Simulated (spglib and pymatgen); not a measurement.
## DyAl7Au3: one structure

```
DyAl7Au3
1.0
    4.02101     2.32153     6.97686
   -4.02101     2.32153     6.97686
    0.00000    -4.64306     6.97686
Dy Al Au
2 14 6
Direct
  0.00000   0.00000   0.00000
  0.50000   0.50000   0.50000
  0.14706   0.33204   0.93185
  0.85294   0.66796   0.06815
  0.93185   0.14706   0.33204
  0.06815   0.85294   0.66796
  0.33204   0.93185   0.14706
  0.66796   0.06815   0.85294
  0.56815   0.16796   0.35294
  0.43185   0.83204   0.64706
  0.16796   0.35294   0.56815
  0.83204   0.64706   0.43185
  0.35294   0.56815   0.16796
  0.64706   0.43185   0.83204
  0.75000   0.75000   0.75000
  0.25000   0.25000   0.25000
  0.57449   0.92551   0.25000
  0.42551   0.07449   0.75000
  0.25000   0.57449   0.92551
  0.75000   0.42551   0.07449
  0.92551   0.25000   0.57449
  0.07449   0.75000   0.42551
```

### Question
Give the reciprocal lattice vectors (with 2π) and the volume of the Brillouin zone.

### Answer
rows in 1/Å:
```
 0.7813   0.4511   0.3002
-0.7813   0.4511   0.3002
 0.0000  -0.9022   0.3002
```

Zone volume 0.6348 Å⁻³.

### Question
How many irreducible k-points remain of a Γ-centred 7×7×7 mesh, with time reversal?

### Answer
44 of 343.

### Question
Which high-symmetry points and path would a band plot use?

### Answer
Several could match; the one computed here: the path of Hinuma et al. (seekpath, lattice type hR1): Γ–T, T–H_2, H_0–L, L–Γ, Γ–S_0, S_2–F, F–Γ.

| point | k1 | k2 | k3 |
|---|---|---|---|
| Γ | 0.0000 | 0.0000 | 0.0000 |
| T | 0.5000 | 0.5000 | 0.5000 |
| H_2 | 0.7595 | 0.2405 | 0.5000 |
| H_0 | 0.5000 | -0.2405 | 0.2405 |
| L | 0.5000 | 0.0000 | 0.0000 |
| S_0 | 0.3702 | -0.3702 | 0.0000 |
| S_2 | 0.6298 | 0.0000 | 0.3702 |
| F | 0.5000 | 0.0000 | 0.5000 |

The structure is the DFT-relaxed one (GGA, GGA+U or r2SCAN) of Materials Project entry mp-16623. Worked out with spglib and pymatgen to 0.01 Å.
